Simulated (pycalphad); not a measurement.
Source of the numbers: pycalphad with the COST 507 light-alloy database (1999); pressure 1 atm. These are 1990s assessments: newer ones move some temperatures and phases. Phase fractions are per mole of atoms.

Q: Give the equilibrium state of Al-0.63Zn-0.87Sn (at.%) at 825 K.

A: FCC_A1, fraction 0.987, with 0.61 Zn, 0.17 Sn at.%; LIQUID, fraction 0.013, with 2.3 Zn, 54.4 Sn at.%.

Q: Give the equilibrium state of Al-0.63Zn-0.87Sn (at.%) at 450 K.

A: 
```
T = 450.00 K, P = 101325 Pa, N = 1 mol of atoms
G = -13762 J/mol, H = 3952 J/mol, S = 39.37 J/(mol K)  (SER reference)
chemical potentials (J/mol): Al -13594, Zn -25980, Sn -23981
phase             fraction      x(Al)      x(Zn)      x(Sn)
FCC_A1              0.9913     0.9936     0.0063   9.85e-06
BCT_A5              0.0087     0.0050   0.000949     0.9940
```

FCC_A1 is fcc; BCT_A5 is bct (Sn).
